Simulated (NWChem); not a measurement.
A series in which one site is exchanged, each optimised at PBE0/def2-SVP with NWChem, gas phase unless a solvent is named. All stand in one matching conformer (torsions within 35°), which need not be the lowest. 

A: F[SiH](C=C)F (C₂H₄F₂Si; site = Si)
B: C=[CH][GeH]([F])[F] (C$_{2}$H$_{4}$F$_{2}$Ge; site = Ge)
C: FC(C=C)F (C3H4F2; site = C)

Values for A:

| Item | Value |
|---|---|
| dipole (D), PBE0/def2-SVP | 2.28 |
| orbital gap (eV), PBE0/def2-SVP | 7.65 |
| highest harmonic frequency (cm⁻¹), PBE0/def2-SVP | 3250 |
| vertical ionisation energy, ΔSCF, PBE0/def2-SVP (eV) | 10.93 |
| lowest singlet excitation, PBE0/def2-SVPD, TDA (eV) | 6.61 |

**Question.** How do these values change for the other members?

**Answer.** 
```csv
change from A,B,C
"dipole (D), PBE0/def2-SVP",+0.82,-0.29
"orbital gap (eV), PBE0/def2-SVP",+0.05,+0.33
"highest harmonic frequency (cm⁻¹), PBE0/def2-SVP",+5,+34
"vertical ionisation energy, ΔSCF, PBE0/def2-SVP (eV)",+0.09,-0.17
"lowest singlet excitation, PBE0/def2-SVPD, TDA (eV)",-0.01,+0.95
```
